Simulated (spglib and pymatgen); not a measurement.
Space group P2/m (No. 10); a = 7.3106 Å, b = 4.8224 Å, c = 8.5167 Å, α = γ = 90.00°, β = 90.53°

```
atom  site  symmetry       x       y       z
----  ----  --------  ------  ------  ------
Ba      1f       2/m  0.0000  0.5000  0.5000
Ca      1a       2/m  0.0000  0.0000  0.0000
I       2m         m  0.2529  0.0000  0.3070
I       2n         m  0.7631  0.5000  0.1427
```

Q: List all atoms of the conventional cell.

A: 6 atoms, in fractional coordinates:

```csv
atom,x,y,z
Ba,0.0000,0.5000,0.5000
Ca,0.0000,0.0000,0.0000
I,0.2529,0.0000,0.3070
I,0.7471,0.0000,0.6930
I,0.2369,0.5000,0.8573
I,0.7631,0.5000,0.1427
```

Coordinates from mp-753575 of the Materials Project (computed, not measured). (spglib and pymatgen; tolerance 0.01 Å.)
